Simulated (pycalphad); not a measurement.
Effect of Cr content in Al-Cr

Computed with pycalphad from the COST 507 light-alloy database (1999), at 1 atm. The data set is of 1999 and partly superseded. Amounts are mole fractions of atoms.

```json
[
 {"alloy": "Al-7.612Cr (wt.%)", "liquidus (K)": "1169", "first solid": "AL11CR2", "solidus (K)": "935", "phases at 770 K": "fcc 0.70, AL13CR2 0.30"},
 {"alloy": "Al-27.43Cr (wt.%)", "liquidus (K)": "1347", "first solid": "AL9CR4_H", "solidus (K)": "1215", "phases at 770 K": "AL11CR2 0.78, AL4CR 0.22"},
 {"alloy": "Al-38.6Cr (wt.%)", "liquidus (K)": "1483", "first solid": "AL8CR5_H", "solidus (K)": "1298", "phases at 770 K": "AL4CR 0.57, AL9CR4_L 0.43"},
 {"alloy": "Al-65.11Cr (wt.%)", "liquidus (K)": "1781", "first solid": "bcc", "solidus (K)": "1597", "phases at 770 K": "AL8CR5_L 0.62, ALCR2 0.38"}
]
```

Database names, with the compositions (at.%) that they take in these runs: AL11CR2: Al 85 Cr 15; AL13CR2: Al 87 Cr 13; AL9CR4_L: Al 69 Cr 31; AL4CR: Al 80 Cr 20; AL8CR5_H: Al 62 Cr 38; AL9CR4_H: Al 69 Cr 31; AL8CR5_L: Al 62 Cr 38; ALCR2: Cr 67 Al 33.
